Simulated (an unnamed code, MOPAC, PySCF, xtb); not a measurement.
Two conformers of C3H8O2 (SMILES COCCO), B3LYP-D3(BJ)/def2-TZVP minima.
Conformer 1 (charge 0, multiplicity 1):
```xyz
13

C      1.926     0.446     0.135
O      0.531     0.632     0.244
C     -0.195    -0.584     0.287
C     -1.666    -0.233     0.268
O     -2.026     0.458    -0.917
H      2.384     1.433     0.099
H      2.324    -0.102     0.998
H      2.185    -0.104    -0.778
H      0.056    -1.203    -0.586
H      0.053    -1.150     1.196
H     -1.906     0.363     1.158
H     -2.263    -1.146     0.297
H     -1.404     1.190    -1.011
```
Conformer 2 (charge 0, multiplicity 1):
```xyz
13

C     -1.6781     0.4813    -0.0693
O     -0.5331     0.2841    -0.8775
C      0.3360    -0.7448    -0.4184
C      1.2264    -0.2585     0.7121
O      1.9698     0.8839     0.3222
H     -2.2660    -0.4411     0.0092
H     -1.4235     0.8202     0.9407
H     -2.2811     1.2474    -0.5538
H      0.9520    -1.0148    -1.2776
H     -0.2397    -1.6258    -0.1056
H      0.6285    -0.0455     1.6080
H      1.9435    -1.0391     0.9741
H      1.3652     1.4528    -0.1719
```

No zero-point or thermal terms.

Rows in 6-31G* carry no dispersion term and start afresh at each structure (6-31G* with six Cartesian d functions). The state that PM7 reach isn't checked; PM7 holds dispersion and hydrogen-bond terms.

The values were computed with the unnamed code (Gaussian orbitals); MOPAC for PM7 (differences of heats of formation); PySCF for 6-31G* rows, the dispersion terms; xtb for the GFN methods. Each number belongs to the level named beside it.

Task: One of these levels gives 1.51 kcal/mol for the electronic energy of conformer 2 less that of conformer 1. Which one is it?
(A) PBE-D3(BJ)/def2-TZVPP
(B) B3LYP/6-31G*
(C) GFN1-xTB
(D) PM7

Result: B, B3LYP/6-31G*. The others give -0.68 (PM7), 0.05 (GFN1-xTB), 1.09 (PBE-D3(BJ)/def2-TZVPP)

The unnamed code is a first-principles code.
